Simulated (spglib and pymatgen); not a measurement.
Total pair distribution g(r) of the ideal crystal, all pairs weighted alike, broadened by a Gaussian of σ = 0.08 Å:

```
r (Å) | g(r)
      2.1 |  0.00
      2.2 | # 0.15
      2.3 | ########### 1.49
      2.4 | ############################ 3.69
      2.5 | ############################## 3.91
      2.6 | ######################## 3.19
      2.7 | ############# 1.70
      2.8 | ###### 0.81
      2.9 | ###### 0.76
      3.0 | ######## 1.02
      3.1 | ####### 0.96
      3.2 | ##### 0.70
      3.3 | ### 0.41
      3.4 | ## 0.23
      3.5 | # 0.17
      3.6 | ## 0.27
      3.7 | # 0.14
      3.8 | # 0.09
      3.9 | #### 0.51
      4.0 | ############# 1.65
      4.1 | #################### 2.60
      4.2 | ############## 1.87
      4.3 | ###### 0.77
      4.4 | ### 0.41
      4.5 | ####### 0.87
      4.6 | ######## 1.09
      4.7 | ######### 1.14
      4.8 | ############# 1.72
      4.9 | ############ 1.54
      5.0 | ######### 1.16
      5.1 | ########## 1.30
      5.2 | ######## 1.09
      5.3 | #### 0.53
      5.4 | #### 0.48
      5.5 | ###### 0.84
      5.6 | ######## 1.05
      5.7 | #### 0.46
      5.8 | # 0.09
      5.9 | ### 0.39
      6.0 | ########## 1.28
```

To which candidate does the pair distribution belong?
(A) Ce2Al2Co15, R-3m, hexagonal axes (No. 166), a = b = 8.3425 Å, c = 12.3028 Å, α = β = 90.00°, γ = 120.00°
(B) Y2(Al3Co)3, Cmcm (No. 63), a = 12.7372 Å, b = 7.4613 Å, c = 9.3327 Å, α = β = γ = 90.00°
(C) Nd2(Al3Co)3, Cmcm (No. 63), a = 12.9694 Å, b = 7.6124 Å, c = 9.5530 Å, α = β = γ = 90.00°
(D) Ce(CoB)4, P4₂/nmc, origin choice 1 (No. 137), a = b = 5.0437 Å, c = 7.0333 Å, α = β = γ = 90.00°

A, Ce2Al2Co15, R-3m, hexagonal axes (No. 166), a = b = 8.3425 Å, c = 12.3028 Å, α = β = 90.00°, γ = 120.00°

Other candidates: Y2(Al3Co)3, DFT-relaxed, Materials Project mp-11486; Ce(CoB)4, DFT-relaxed, Materials Project mp-22165; Nd2(Al3Co)3, DFT-relaxed, Materials Project mp-640880.

Structure: Materials Project mp-16484, relaxed with DFT. (spglib and pymatgen; tolerance 0.01 Å.)
